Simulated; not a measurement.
Al (fcc), cell Al108, with the crystal as the starting point [in the run: it stayed crystalline; mean temperature 297 K (target 300 K)]; MD at a mean temperature of 297 K and a mean pressure of 0.0 GPa, 2.3 ps sampled (in preparation the cell's shape was held), k-points: one point, (1/4, 1/4, 1/4), no spin polarisation or spin-orbit coupling.

Prepared at the same level. The single k-point off the zone centre breaks the cell's symmetry and adds a spurious shear stress. On the run's last frame a denser k-mesh moved the forces by 0.026 eV/Å rms, the static pressure by 0.13 GPa and the free energy by -4 meV/atom, which is about how far such values are converged. Warnings of the run: stress scf threshold loose, symmetry auto disabled.

Question: What is the computed density; first peak of g(r); coordination of Al (bonds up to Al-Al 3.50 Å); volume per atom; Al-Al-Al angle (PBE)?

Answer: 
| Item | Result |
|---|---|
| density | 2.66 g/cm³ |
| first peak of g(r) | 2.86 Å, height 6.9 |
| coordination of Al (bonds up to Al-Al 3.50 Å) | 12.00 (12-fold 100 %) |
| volume per atom | 16.8 Å³ |
| Al-Al-Al angle | mean 98°, spread 35°, most frequent near 58° |
